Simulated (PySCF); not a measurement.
Cl₂GeH, charge +1, multiplicity 1.

```xyz
4

Cl     0.0000     1.7524     0.5429
Ge     0.0000     0.0000    -0.5134
Cl     0.0000    -1.7524     0.5429
H      0.0000     0.0000    -2.0325
```
Charge +1, spin multiplicity 1.

The structure is a stationary point at r2SCAN-D4/def2-TZVP. The multiplicity is an assumed one; other spin states were not compared. The isomer is the one that the SMILES or the coordinates give; other isomers of the formula were not compared.

All values below come from PySCF with PBE/pcSseg-2. Non-relativistic, no solvent.

Give the absolute GIAO shielding of each atom: isotropic value and principal components (ppm). (The exact figures need the calculation; the answer reports its results.)


```
atom  σ(iso)    σ11    σ22    σ33   span
----  ------  -----  -----  -----  -----
Cl1    448.5   51.4  644.5  649.6  598.2
Ge2    874.8  747.9  906.3  970.3  222.4
Cl3    448.5   51.4  644.5  649.6  598.2
H4      21.8   14.8   16.5   34.1   19.2
```
